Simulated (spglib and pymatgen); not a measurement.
Simulated powder pattern, Co Kα, λ = 1.79026 Å (kinematic, ideal powder, no thermal factors, no anomalous dispersion; the 14 strongest lines at most, above 1 %, up to 2θ = 90°):

```
2θ (°)  I/Imax (%)
------  ----------
40.89           54
41.59          100
42.13           36
46.56           10
48.22           31
49.17           44
50.60           55
66.71           19
70.04          6.2
71.33           19
78.93          7.6
83.39           25
86.36          6.6
86.82           13
```

Problem. Which structure gives this pattern?
A. YZnGa, P6₃/mmc (No. 194), a = b = 4.3500 Å, c = 7.3501 Å, α = β = 90.00°, γ = 120.00°
B. YGaNi, Pnma (No. 62), a = 6.9024 Å, b = 4.3027 Å, c = 7.1931 Å, α = β = γ = 90.00°
C. Y(NiGe)2, I4/mmm (No. 139), a = b = 4.0470 Å, c = 9.7028 Å, α = β = γ = 90.00°
D. Y3GaC, Pm-3m (No. 221), a = b = c = 4.8543 Å, α = β = γ = 90.00°

Solution. B, YGaNi, Pnma (No. 62), a = 6.9024 Å, b = 4.3027 Å, c = 7.1931 Å, α = β = γ = 90.00°

Other candidates: Y(NiGe)2, DFT-relaxed, Materials Project mp-5109; YZnGa, DFT-relaxed, Materials Project mp-1071737; Y3GaC, DFT-relaxed, Materials Project mp-10601.

Coordinates from mp-1102603 of the Materials Project (computed, not measured). By spglib and pymatgen, symprec 0.01 Å.
